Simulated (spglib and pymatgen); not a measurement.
**InTe structure problem**

A powder of InTe is tetragonal.

Simulated powder pattern, Co Kα, λ = 1.79026 Å (kinematic, ideal powder, no thermal factors, no anomalous dispersion; the 18 strongest lines at most, above 1 %, up to 2θ = 90°):

| 2θ (°) | I/Imax (%) |
|---|---|
| 30.55 | 69 |
| 34.17 | 48 |
| 37.81 | 100 |
| 45.27 | 7.5 |
| 48.65 | 6.9 |
| 52.12 | 16 |
| 52.30 | 7.1 |
| 52.97 | 24 |
| 55.36 | 16 |
| 57.92 | 16 |
| 59.63 | 10 |
| 60.79 | 9.1 |
| 63.59 | 12 |
| 69.20 | 11 |
| 70.55 | 12 |
| 77.10 | 8.8 |
| 85.76 | 9.3 |
| 89.24 | 17 |

**Question.** Assign Miller indices and find the cell.

**Answer.** Centring I, a = b = 8.6176 Å, c = 7.2011 Å, α = β = γ = 90.00°. Lines: 30.55° (211), 34.17° (220), 37.81° (202), 45.27° (222), 48.65° (312), 52.12° (213), 52.30° (330), 52.97° (411), 55.36° (420), 57.92° (402), 59.63° (004), 60.79° (332), 63.59° (422), 69.20° (413), 70.55° (224), 77.10° (600), 85.76° (424), 89.24° (622). The structure behind the pattern has space group I4/mcm (No. 140); the lines alone need not fix it.

The structure is the DFT-relaxed one (GGA, GGA+U or r2SCAN) of Materials Project entry mp-20320. By spglib and pymatgen, symprec 0.01 Å.
